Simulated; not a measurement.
An input for the program (LiNbO3 (R3c)):

```yaml
crystal:
  lattice:
    - [2.5758, 1.4871388234, 4.623]
    - [-2.5758, 1.4871388234, 4.623]
    - [0.0, -2.9742776468, 4.623]
  atoms:
    - { symbol: Li, position: [0.2815, 0.2815, 0.2815] }
    - { symbol: Li, position: [0.7815, 0.7815, 0.7815] }
    - { symbol: Nb, position: [5.5e-05, 5.5e-05, 5.5e-05] }
    - { symbol: Nb, position: [0.500055, 0.500055, 0.500055] }
    - { symbol: O, position: [0.11231, 0.35836, 0.71959] }
    - { symbol: O, position: [0.71959, 0.11231, 0.35836] }
    - { symbol: O, position: [0.35836, 0.71959, 0.11231] }
    - { symbol: O, position: [0.21959, 0.85836, 0.61231] }
    - { symbol: O, position: [0.85836, 0.61231, 0.21959] }
    - { symbol: O, position: [0.61231, 0.21959, 0.85836] }
kpoints:
  mp_grid: { grid: [4, 4, 4] }
hamiltonian:
  xc: pbe
  hubbard:
    projectors: ortho-atomic
    sites: [{ species: Nb, l: d, u_eff: 4.0 }]
  pseudopotentials: { kind: paw, paw: { folder: soft_1 } }
scf:
  occupations: { method: fixed }
gw:
  n_empty_bands: 443
  ecut_chi: 150.0
  qp_bands: [v3, c3]
  qp_kpoints: band_edges
  screening: { model: contour_deformation }
```

```sh
dft run input.yaml --threads 3 --pin off --max-ram 92160MiB --backend cuda --events-out ev --progress --plain --runs-dir out --devices 1 --max-vram 13GiB
```

**Question.** Estimate wall time and host memory on 1 × NVIDIA H100 80GB HBM3 (shared by 6 runs) with 3 threads of AMD EPYC 7R13 (Zen 3), shared host.

It took 72 s; on shared hardware allow 36 s to 2.4 min. Peak host memory was 1.7 GiB. The sizes that set the cost: 2091 plane waves a state, 13 irreducible k points, 477 bands summed, 453 plane waves in the screening and 9 SCF cycles.

The screening grows as filled bands × empty bands × pairs of k points, times the square of the screening basis for the matrix.

[Paths, hosts, dates, memory and timing lines, banners, echoed tables and standing remarks are left out of the program output.]

[Logs are printed without paths, hosts, clocks, repeated set-up lines and the standing remarks that a program may print on its own settings, such as how far it seeks lower states.]

[Runs of the session that timed out or met a known fault of the program may be left out.]

[Cells called generated may have been cut or substituted from an entry of the Crystallography Open Database or the Materials Project.]

[Hosts, paths, dates, database ids (printed as entryN), source tags and the programs' standing remarks are cut or masked in the printed files.]
